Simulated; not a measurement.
Worked example: self-consistent single point of CaB₆ (P4mm, 7 atoms in the cell) in the unnamed code.

Method: PBE (plane waves, PAW; the unnamed code).

```xyz
7
Lattice="4.1707 0.0000 0.0000 0.0000 4.1707 0.0000 0.0000 0.0000 4.1707" Properties=species:S:1:pos:R:3 pbc="T T T"
Ca     0.0000     0.0000     0.0500
B      3.3283     2.0854     2.0854
B      2.0854     0.8425     2.0854
B      2.0854     3.3283     2.0854
B      0.8425     2.0854     2.0854
B      2.0854     2.0854     3.3283
B      2.0854     2.0854     0.8425
```

Reference input (self-consistent single point, DFT, PBE, plane waves, default PAW files): basis.ecutwfc = 420 eV; kpoints.mp_grid.grid = 6 6 6; hamiltonian.xc = pbe; hamiltonian.pseudopotentials = {kind: paw} (the program's default PAW files); scf.occupations.method = fermi_dirac; scf.occupations.width = 0.05 eV. This run's input differs from it in these lines:

Input for the unnamed code:
```diff
@@ -15,3 +15,3 @@
 basis:
-  ecutwfc: 420.0
+  ecutwfc: 630.0
 kpoints:
```

The program printed (abridged):

```
SCF iter   1: F=—  HF=-2755.209940 eV  |F-HF|=—  |Δ(HF+E_count)|=         —  Δρ=1.38e-3  dr2=5.77e-4  ethr=1.77e-3  ⟨swp⟩=7.8  Hψ=5361  notcnv=0  defer=3
all-band conjugate gradients solve this SCF's bands
preconditioner: auto → Kerker (q_TF=auto, 2.328 Å⁻¹)
SCF iter   2: F=—  HF=-2755.211088 eV  |F-HF|=—  |Δ(HF+E_count)|=   1.15e-3  Δρ=7.87e-4  dr2=2.08e-4  ethr=2.06e-6  ⟨swp⟩=2.4  Hψ=1725  notcnv=0  defer=14
SCF iter   3: F=—  HF=-2755.211395 eV  |F-HF|=—  |Δ(HF+E_count)|=   3.07e-4  Δρ=1.25e-4  dr2=2.29e-5  ethr=7.43e-7  ⟨swp⟩=2.9  Hψ=1433  notcnv=0  defer=14
SCF iter   4: F=—  HF=-2755.211398 eV  |F-HF|=—  |Δ(HF+E_count)|=   2.69e-6  Δρ=5.94e-5  dr2=4.85e-6  ethr=8.17e-8  ⟨swp⟩=2.2  Hψ=1067  notcnv=0  defer=14
SCF iter   5: F=—  HF=-2755.211400 eV  |F-HF|=—  |Δ(HF+E_count)|=   1.48e-6  Δρ=1.21e-5  dr2=1.96e-7  ethr=1.73e-8  ⟨swp⟩=2.1  Hψ=1105  notcnv=0  defer=14
SCF iter   6: F=-2755.211400 eV  HF=-2755.211400 eV  |F-HF|=1.15e-9  |Δ(HF+E_count)|=   2.55e-8  Δρ=2.98e-6  dr2=7.66e-9  ethr=3.57e-10  ⟨swp⟩=8.3  Hψ=4206  notcnv=0
SCF 1 converged in 6 iterations: F = -2755.211400 eV  dr2 = 7.66e-9
Free energy (F): -2755.211400 eV
Internal energy: -2755.208628 eV  (E = F + TS)
E sigma→0 (E₀):  -2755.210014 eV
Entropy (-TS):   -0.002771 eV (-0.396 meV/atom)
Fermi energy:    8.201753 eV
--- Forces (eV/Å), atoms counted from 1 ---
  atom   1  Ca     0.00000000     0.00000000    -0.05883291
  atom   2  B     -0.01125458     0.00000000     0.01906089
  atom   3  B      0.00000000     0.01125458     0.01906089
  atom   4  B      0.00000000    -0.01125458     0.01906089
  atom   5  B      0.01125458     0.00000000     0.01906089
  atom   6  B      0.00000000     0.00000000    -0.01541063
  atom   7  B     -0.00000000     0.00000000    -0.00199151
--- Stress (GPa, compression-positive) ---
       -2.473020       0.000000       0.000000
        0.000000      -2.473020       0.000000
        0.000000       0.000000      -2.446021
  P = ⅓ Tr σ = -2.4640 GPa (-24.640 kbar)
  The stress holds the Pulay correction. Without it, at fixed plane waves, as pw.x and ABINIT print it: P = -2.4715 GPa
```

The run converged in 6 iterations. Against the reference run the free energy drops by 1.4 meV/atom, the pressure moves little (-2.44 to -2.46 GPa) and the largest force stays at 0.059 eV/Å.

The starting cell has typed, rounded lattice constants, without a prior relaxation at this level. Its lattice was rescaled by up to half a per cent. One atom was moved a little off its site on purpose. The unnamed code's pressure includes its estimate of the finite-basis (Pulay) stress.
